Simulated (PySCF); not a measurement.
Gas-phase reaction: 2 SiH₂ + 3 O₂ ⇌ 2 SiO(OH)₂

Energies from PySCF (xtb for GFN2), thermal terms from the rigid-rotor harmonic-oscillator model, ideal gas at 1 bar. † marks an energy on the PBE0/def2-TZVP geometry and frequencies; other levels use their own. MP2 freezes the core. Open shells (unrestricted): O₂ (multiplicity 3); the rest are closed-shell singlets. GFN2 has no spin-polarisation term. SiO(OH)₂: computed as isolated molecules; such fragments, hydroxides, amides, oligomers or adducts are transient or little studied in the gas. MP2 isn't extrapolated to the basis-set limit.

MP2/def2-SVP† gives ΔH°(298 K) = -1964 kJ.

Q: What do PBE0/def2-TZVP, GFN2-xTB, PBE/def2-SVP give?

A: PBE0/def2-TZVP: -2000 kJ; GFN2-xTB: -2903 kJ; PBE/def2-SVP: -1797 kJ. For scale, ΔH°(298 K) is -1964 kJ at this level, -2073 kJ at ωB97M-V/def2-TZVP†, and runs from -2903 to -1672 kJ over the 20 levels computed.
